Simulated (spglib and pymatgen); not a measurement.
**La₂InNi₂: one structure**

```yaml
crystal:
  lattice:
    - [7.58620, 0.00000, 0.00000]
    - [0.00000, 7.58620, 0.00000]
    - [0.00000, 0.00000, 3.85115]
  atoms:
    - { symbol: La, position: [0.17542, 0.67542, 0.50000] }
    - { symbol: La, position: [0.82458, 0.32458, 0.50000] }
    - { symbol: La, position: [0.32458, 0.17542, 0.50000] }
    - { symbol: La, position: [0.67542, 0.82458, 0.50000] }
    - { symbol: In, position: [0.50000, 0.50000, 0.00000] }
    - { symbol: In, position: [0.00000, 0.00000, 0.00000] }
    - { symbol: Ni, position: [0.61998, 0.11998, 0.00000] }
    - { symbol: Ni, position: [0.38002, 0.88002, 0.00000] }
    - { symbol: Ni, position: [0.88002, 0.61998, 0.00000] }
    - { symbol: Ni, position: [0.11998, 0.38002, 0.00000] }
```

Task: Convert this structure to an XYZ file.

Result: 
```xyz
10
Lattice="7.5862 0.0000 0.0000 0.0000 7.5862 0.0000 0.0000 0.0000 3.8512" Properties=species:S:1:pos:R:3 pbc="T T T"
La     1.3308     5.1239     1.9256
La     6.2554     2.4623     1.9256
La     2.4623     1.3308     1.9256
La     5.1239     6.2554     1.9256
In     3.7931     3.7931     0.0000
In     0.0000     0.0000     0.0000
Ni     4.7033     0.9102     0.0000
Ni     2.8829     6.6760     0.0000
Ni     6.6760     4.7033     0.0000
Ni     0.9102     2.8829     0.0000
```

The structure is the DFT-relaxed one (GGA, GGA+U or r2SCAN) of Materials Project entry mp-1095144. (spglib and pymatgen; tolerance 0.01 Å.)
